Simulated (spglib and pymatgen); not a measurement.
Consider the following.

```xyz
28
Lattice="8.1563 0.0000 0.0000 0.0000 8.6862 0.0000 -2.7870 0.0000 7.4604" Properties=species:S:1:pos:R:3 pbc="T T T"
Cs     1.5787     3.2559     2.1914
Cs     3.7907     5.4302     5.2690
Cs     5.1842     7.5990     1.5388
Cs     0.1852     1.0872     5.9216
H      0.7932     6.1462     0.2866
H      4.5762     2.5400     7.1739
H      5.9697     1.8031     3.4437
H     -0.6003     6.8831     4.0168
Se     1.2132     7.5776     2.0839
Se     4.1562     1.1085     5.3765
Se     5.5497     3.2346     1.6463
Se    -0.1803     5.4516     5.8141
O      0.2334     6.8442     0.7982
O      5.1360     1.8420     6.6622
O      6.5295     2.5011     2.9320
O     -1.1601     6.1851     4.5284
O     -1.3681     4.9720     6.8898
O      6.7375     3.7142     0.5706
O      5.3440     0.6289     4.3008
O      0.0254     8.0573     3.1596
O      0.6369     4.1650     5.1873
O      4.7325     4.5211     2.2731
O      3.3390     8.5081     6.0033
O      2.0304     0.1781     1.4571
O      0.8124     6.6330     6.4042
O      4.5570     2.0531     1.0562
O      3.1635     2.2899     4.7864
O      2.2059     6.3962     2.6740
```

Reduce this cell to its standard setting and name the space group.

Monoclinic, point group 2/m, Pearson symbol mP28; the primitive cell holds 28 atoms. Sites, in one of the equivalent choices of origin:

Space group P2₁/c (No. 14); a = 8.1563 Å, b = 8.6862 Å, c = 7.9640 Å, α = γ = 90.00°, β = 110.48°

| atom | site | symmetry | x | y | z |
|---|---|---|---|---|---|
| Cs | 4e | 1 | 0.2939 | 0.3748 | 0.2937 |
| H | 4e | 1 | 0.1104 | 0.7076 | 0.0384 |
| Se | 4e | 1 | 0.7558 | 0.3724 | 0.2207 |
| O | 4e | 1 | 0.0652 | 0.7879 | 0.1070 |
| O | 4e | 1 | 0.8522 | 0.4276 | 0.0765 |
| O | 4e | 1 | 0.3157 | 0.0205 | 0.1953 |
| O | 4e | 1 | 0.6071 | 0.2364 | 0.1416 |

Coordinates from mp-24141 of the Materials Project (computed, not measured). (spglib and pymatgen; tolerance 0.01 Å.)
